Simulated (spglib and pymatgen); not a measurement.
```cif
data_Ir6O36Sr18Zn6
_chemical_formula_sum 'Sr18 Zn6 Ir6 O36'
_space_group_name_H-M_alt 'R-3c :H'
_space_group_IT_number 167
_space_group_name_Hall '-R 3 2"c'
_cell_length_a 9.68596
_cell_length_b 9.68596
_cell_length_c 11.41977
_cell_angle_alpha 90.000
_cell_angle_beta 90.000
_cell_angle_gamma 120.000
loop_
_atom_site_label
_atom_site_type_symbol
_atom_site_symmetry_multiplicity
_atom_site_Wyckoff_symbol
_atom_site_fract_x
_atom_site_fract_y
_atom_site_fract_z
_atom_site_occupancy
Sr1 Sr 18 e 0.36230 0.36230 0.75000 1
Zn1 Zn 6 a 0.00000 0.00000 0.25000 1
Ir1 Ir 6 b 0.00000 0.00000 0.00000 1
O1 O 36 f 0.17187 0.01865 0.11281 1
```

### Question
Do the factor-group analysis of the Γ-point phonons.

### Answer
Point group -3m, 22 atoms in the primitive cell, 66 modes. Γ = 4A1g + 6A2g + 10Eg + 5A1u + 7A2u + 12Eu. Acoustic: A2u + Eu. IR active: 6A2u + 11Eu. Raman active: 4A1g + 10Eg. Silent: 6A2g + 5A1u. (Labels as in phonopy's character tables, standard setting.)

Coordinates from mp-6723 of the Materials Project (computed, not measured). (spglib and pymatgen; tolerance 0.01 Å.)
